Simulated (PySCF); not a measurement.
Gas-phase reaction: 4 (CH3)2Si + 3 C2H6 ⇌ 4 (CH3)3SiH + C2H2 (acetylene)

Method: PySCF energies (xtb for GFN2) plus ideal-gas RRHO corrections (1 bar). † marks an energy on the PBE0/def2-TZVP geometry and frequencies; other levels use their own. 6-31G* has spherical d functions here. All species are closed-shell singlets. B3LYP is the form with VWN-RPA correlation. No R ln 2 is added for the mirror-image form of (CH3)2Si. (CH3)2Si: computed as isolated molecules; such fragments, hydroxides, amides, oligomers or adducts are transient or little studied in the gas. The harmonic model lacks anharmonicity and excited electronic states, which grow with temperature; levels with a mode under 35 cm⁻¹ are left out. Internal rotation in (CH3)2Si, C2H6, (CH3)3SiH is treated as a harmonic vibration of one conformer, which makes the entropy rough.

```csv
level,"ΔE electronic, kJ","ΔH°(298 K), kJ","ΔS°(298 K), J/K","ΔG°(800 K), kJ"
B3LYP/6-31G*,-559,-581,-352,-313
GFN2-xTB,-378,-407,-336,-156
HF/def2-TZVP†,-658,-679,-345,-416
PBE/def2-TZVP†,-622,-642,-345,-380
PBE0/def2-TZVP,-655,-675,-345,-412
ωB97X-V/def2-TZVP†,-699,-719,-345,-457
```
ΔH° is lowest at ωB97X-V/def2-TZVP† and highest at GFN2-xTB. No reference value is set beside these.
